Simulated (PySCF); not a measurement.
Gas-phase reaction: Cl2 + 2 C4H6 (butadiene) = C6H6 + 2 CH3Cl

Energies from PySCF (xtb for GFN2), thermal terms from the rigid-rotor harmonic-oscillator model, ideal gas at 1 bar. Table values come from the NASA 1993 polynomials. † marks an energy on the PBE0/def2-TZVP geometry and frequencies; other levels use their own. CCSD(T) freezes the core. 6-31G* has spherical d functions here. All species are closed-shell singlets. B3LYP is the form with VWN-RPA correlation. CCSD(T) isn't extrapolated to the basis-set limit. The harmonic model lacks anharmonicity and excited electronic states, which grow with temperature; levels with a mode under 35 cm⁻¹ are left out. Internal rotation in C4H6 (butadiene) is treated as a harmonic vibration of one conformer, which makes the entropy rough.

ΔH° and ΔS° at 298 K: table -301 kJ, -43 J/K; B3LYP/6-31G* -338 kJ, -40 J/K; B3LYP/def2-TZVP† -293 kJ, -39 J/K; CCSD(T)/def2-SVP† -312 kJ, -39 J/K; GFN2-xTB -298 kJ, -42 J/K.

Q: With the heat capacities included, give log10 K at 500, 600, 1200, 1400, 2000 K for each.

A: 
```tsv
T (K)	table	B3LYP/6-31G*	B3LYP/def2-TZVP†	CCSD(T)/def2-SVP†	GFN2-xTB
500	29.0	33.1	28.5	30.4	28.8
600	23.6	27.1	23.3	24.9	23.5
1200	9.9	12.1	10.2	11.0	10.3
1400	7.9	9.9	8.3	9.0	8.3
2000	4.3	6.0	4.9	5.4	4.9
```
Ten kJ in ΔG° is worth 1.04 decades in K at 500 K and 0.26 at 2000 K. Holding ΔH° and ΔS° at their 298 K values would give 5.6 (table), 6.8 (B3LYP/6-31G*), 5.6 (B3LYP/def2-TZVP†) at 2000 K.
